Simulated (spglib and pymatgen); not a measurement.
Space group R-3m, hexagonal axes (No. 166); a = 3.697 Å, b = 3.697 Å, c = 27.661 Å, α = 90.00°, β = 90.00°, γ = 120.00°

| atom | site | symmetry | x | y | z |
|---|---|---|---|---|---|
| Er | 6c | 3m | 0.0000 | 0.0000 | 0.1187 |
| H | 6c | 3m | 0.0000 | 0.0000 | 0.1964 |
| Cl | 6c | 3m | 0.0000 | 0.0000 | 0.3914 |

### Question
Generate every atomic position in the conventional cell.

### Answer
18 atoms, in fractional coordinates:

```
atom       x       y       z
----  ------  ------  ------
Er    0.0000  0.0000  0.1187
Er    0.0000  0.0000  0.8813
Er    0.3333  0.6667  0.5480
Er    0.3333  0.6667  0.7854
Er    0.6667  0.3333  0.2146
Er    0.6667  0.3333  0.4520
H     0.0000  0.0000  0.1964
H     0.0000  0.0000  0.8036
H     0.3333  0.6667  0.4703
H     0.3333  0.6667  0.8631
H     0.6667  0.3333  0.1369
H     0.6667  0.3333  0.5297
Cl    0.0000  0.0000  0.3914
Cl    0.0000  0.0000  0.6086
Cl    0.3333  0.6667  0.0581
Cl    0.3333  0.6667  0.2753
Cl    0.6667  0.3333  0.7247
Cl    0.6667  0.3333  0.9419
```

The structure is the DFT-relaxed one (GGA, GGA+U or r2SCAN) of Materials Project entry mp-24051. (spglib and pymatgen; tolerance 0.01 Å.)
